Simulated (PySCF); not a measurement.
Gas-phase reaction: 3 SiHCl + 5 SiH₄ → 2 i-Si₄H₁₀ + 3 HCl

Method: PySCF energies plus ideal-gas RRHO corrections (1 bar). † marks an energy on the PBE0/def2-TZVP geometry and frequencies. MP2 freezes the core. All species are closed-shell singlets. SiHCl: computed as isolated molecules; such fragments, hydroxides, amides, oligomers or adducts are transient or little studied in the gas. MP2 isn't extrapolated to the basis-set limit.

MP2/def2-SVP† gives ΔH°(298 K) = -332 kJ.

### Question
What do BLYP/def2-TZVP†, ωB97M-V/def2-TZVP†, r2SCAN/def2-TZVP† give?

### Answer
BLYP/def2-TZVP†: -196 kJ; ωB97M-V/def2-TZVP†: -269 kJ; r2SCAN/def2-TZVP†: -375 kJ. For scale, ΔH°(298 K) is -332 kJ at this level, -269 kJ at ωB97M-V/def2-TZVP†, and runs from -444 to -184 kJ over the 17 levels computed.
